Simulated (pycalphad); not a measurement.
An equivalent pycalphad script:

```python
from pycalphad import Database, equilibrium, calculate, variables as v
import numpy as np
db = Database('COST507.tdb')
comps = ['MN', 'FE', 'VA']
phases = ['BCC_A2', 'CBCC_A12', 'CUB_A13', 'FCC_A1', 'LIQUID']
eq = equilibrium(db, comps, phases, {v.X('FE'): 0.0094, v.T: np.arange(2050, 499, -50), v.P: 101325, v.N: 1}, output=['HM', 'SM'])
```

Source of the numbers: pycalphad with the COST 507 light-alloy database (1999); pressure 1 atm. The data set is of 1999 and partly superseded. Amounts are mole fractions of atoms. Diffusion is slow at the low end, where real alloys seldom reach equilibrium.

Results at three of the temperatures:

```
T = 1700.00 K, P = 101325 Pa, N = 1 mol of atoms
G = -109290 J/mol, H = 71520 J/mol, S = 106.36 J/(mol K)  (SER reference)
chemical potentials (J/mol): Mn -108739, Fe -167412
phase             fraction      x(Mn)      x(Fe)
LIQUID              1.0000     0.9906     0.0094
```

```
T = 1650.00 K, P = 101325 Pa, N = 1 mol of atoms
G = -104008 J/mol, H = 69123 J/mol, S = 104.93 J/(mol K)  (SER reference)
chemical potentials (J/mol): Mn -103470, Fe -160680
phase             fraction      x(Mn)      x(Fe)
LIQUID              1.0000     0.9906     0.0094
```

```
T = 550.00 K, P = 101325 Pa, N = 1 mol of atoms
G = -20319 J/mol, H = 7293 J/mol, S = 50.20 J/(mol K)  (SER reference)
chemical potentials (J/mol): Mn -20133, Fe -39896
phase             fraction      x(Mn)      x(Fe)
CBCC_A12            1.0000     0.9906     0.0094
```

Changes of the phase set, refined by bisection:

```
T (°C)        phases above        phases below
------  ------------------  ------------------
1244.3              LIQUID     BCC_A2 + LIQUID
1244.2     BCC_A2 + LIQUID              BCC_A2
1147.5              BCC_A2     BCC_A2 + FCC_A1
1146.5     BCC_A2 + FCC_A1              FCC_A1
1095.4              FCC_A1    CUB_A13 + FCC_A1
1094.6    CUB_A13 + FCC_A1             CUB_A13
708.6              CUB_A13  CBCC_A12 + CUB_A13
708.5   CBCC_A12 + CUB_A13            CBCC_A12
```

FCC_A1 is fcc; BCC_A2 is bcc; CBCC_A12 is α-Mn; CUB_A13 is β-Mn.
